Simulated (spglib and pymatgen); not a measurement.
Simulated powder pattern, Cu Kα, λ = 1.54184 Å (kinematic, ideal powder, no thermal factors, no anomalous dispersion; the 14 strongest lines at most, above 1 %, up to 2θ = 90°):

```json
[
 {"2θ (°)": "12.74", "I/Imax (%)": "90"},
 {"2θ (°)": "20.54", "I/Imax (%)": "8.6"},
 {"2θ (°)": "20.73", "I/Imax (%)": "31"},
 {"2θ (°)": "23.51", "I/Imax (%)": "28"},
 {"2θ (°)": "25.97", "I/Imax (%)": "13"},
 {"2θ (°)": "26.40", "I/Imax (%)": "24"},
 {"2θ (°)": "27.40", "I/Imax (%)": "100"},
 {"2θ (°)": "28.96", "I/Imax (%)": "18"},
 {"2θ (°)": "30.28", "I/Imax (%)": "10"},
 {"2θ (°)": "31.64", "I/Imax (%)": "12"},
 {"2θ (°)": "31.84", "I/Imax (%)": "9.4"},
 {"2θ (°)": "34.51", "I/Imax (%)": "14"},
 {"2θ (°)": "42.87", "I/Imax (%)": "11"},
 {"2θ (°)": "45.08", "I/Imax (%)": "12"}
]
```

Q: Which structure gives this pattern?
A. LiMoP2O7, P2₁ (No. 4), a = 5.0052 Å, b = 8.5974 Å, c = 7.1454 Å, α = γ = 90.00°, β = 108.71°
B. Li2CrP2O7, C2/c (No. 15), a = 15.3372 Å, b = 4.9317 Å, c = 8.7618 Å, α = γ = 90.00°, β = 115.01°
C. LiCr(GeO3)2, C2/c (No. 15), a = 10.1258 Å, b = 8.5521 Å, c = 5.4853 Å, α = γ = 90.00°, β = 111.21°
D. Li2CuP2O7, C2/c (No. 15), a = 15.5015 Å, b = 5.0106 Å, c = 8.7835 Å, α = γ = 90.00°, β = 115.60°

A: B, Li2CrP2O7, C2/c (No. 15), a = 15.3372 Å, b = 4.9317 Å, c = 8.7618 Å, α = γ = 90.00°, β = 115.01°

Other candidates: Li2CuP2O7, DFT-relaxed, Materials Project mp-6412; LiCr(GeO3)2, DFT-relaxed, Materials Project mp-1105411; LiMoP2O7, DFT-relaxed, Materials Project mp-18987.

The structure is the DFT-relaxed one (GGA, GGA+U or r2SCAN) of Materials Project entry mp-26965. By spglib and pymatgen, symprec 0.01 Å.
